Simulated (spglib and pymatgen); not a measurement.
Simulated powder pattern, Co Kα, λ = 1.79026 Å (kinematic, ideal powder, no thermal factors, no anomalous dispersion; the 14 strongest lines at most, above 1 %, up to 2θ = 90°):

| 2θ (°) | I/Imax (%) |
|---|---|
| 20.57 | 18 |
| 23.22 | 18 |
| 29.68 | 54 |
| 31.66 | 100 |
| 32.88 | 18 |
| 33.70 | 65 |
| 33.87 | 25 |
| 37.63 | 22 |
| 39.82 | 16 |
| 40.27 | 17 |
| 50.32 | 27 |
| 53.25 | 24 |
| 57.11 | 20 |
| 57.59 | 28 |

**Question.** Which structure gives this pattern?
A) CdSeO3, P2₁/c (No. 14), a = 5.7601 Å, b = 12.9340 Å, c = 8.6620 Å, α = γ = 90.00°, β = 101.45°
B) PbSeO4, P2₁/c (No. 14), a = 6.9776 Å, b = 7.4337 Å, c = 8.7850 Å, α = γ = 90.00°, β = 127.29°
C) ZrPbO3, Pba2 (No. 32), a = 6.0423 Å, b = 11.9561 Å, c = 8.3861 Å, α = β = γ = 90.00°
D) SrSeO4, P2₁/c (No. 14), a = 6.8788 Å, b = 7.3607 Å, c = 8.6774 Å, α = γ = 90.00°, β = 127.12°

**Answer.** B, PbSeO4, P2₁/c (No. 14), a = 6.9776 Å, b = 7.4337 Å, c = 8.7850 Å, α = γ = 90.00°, β = 127.29°

Other candidates: ZrPbO3, DFT-relaxed, Materials Project mp-647557; CdSeO3, DFT-relaxed, Materials Project mp-559203; SrSeO4, DFT-relaxed, Materials Project mp-4092.

The structure is the DFT-relaxed one (GGA, GGA+U or r2SCAN) of Materials Project entry mp-22342. Worked out with spglib and pymatgen to 0.01 Å.
